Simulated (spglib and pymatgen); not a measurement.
## Sr2SnS4 in Ama2

Space group Ama2 (No. 40); a = 10.0637 Å, b = 10.4258 Å, c = 7.3050 Å, α = 90.00°, β = 90.00°, γ = 90.00°

```csv
atom,site,symmetry,x,y,z
Sr,4a,..2,0.0000,0.0000,0.7919
Sr,4b,m..,0.7500,0.1897,0.3317
Sn,4b,m..,0.2500,0.2240,0.3200
S,8c,1,0.0566,0.2276,0.1279
S,4b,m..,0.2500,0.0629,0.5534
S,4b,m..,0.2500,0.4291,0.4765
```

Q: What layers does a cut along (100) meet, and what is the surface unit cell?

A: Surface mesh 6.365 Å × 6.365 Å, angle 110.0°, area 38.08 Å². The stacking repeats (up to a lateral shift) every 10.064 Å. Layers (atoms within 0.1 Å grouped), per mesh:

```json
[
 {"layer": "1", "height (Å)": "0.00", "atoms": "S", "gap to next (Å)": "0.57"},
 {"layer": "2", "height (Å)": "0.57", "atoms": "Sr", "gap to next (Å)": "0.57"},
 {"layer": "3", "height (Å)": "1.14", "atoms": "S", "gap to next (Å)": "1.95"},
 {"layer": "4", "height (Å)": "3.09", "atoms": "S2 Sn Sr", "gap to next (Å)": "1.95"},
 {"layer": "5", "height (Å)": "5.03", "atoms": "S", "gap to next (Å)": "0.57"},
 {"layer": "6", "height (Å)": "5.60", "atoms": "Sr", "gap to next (Å)": "0.57"},
 {"layer": "7", "height (Å)": "6.17", "atoms": "S", "gap to next (Å)": "1.95"},
 {"layer": "8", "height (Å)": "8.12", "atoms": "S2 Sn Sr", "gap to next (Å)": "1.95"}
]
```

Coordinates from mp-30294 of the Materials Project (computed, not measured). By spglib and pymatgen, symprec 0.01 Å.
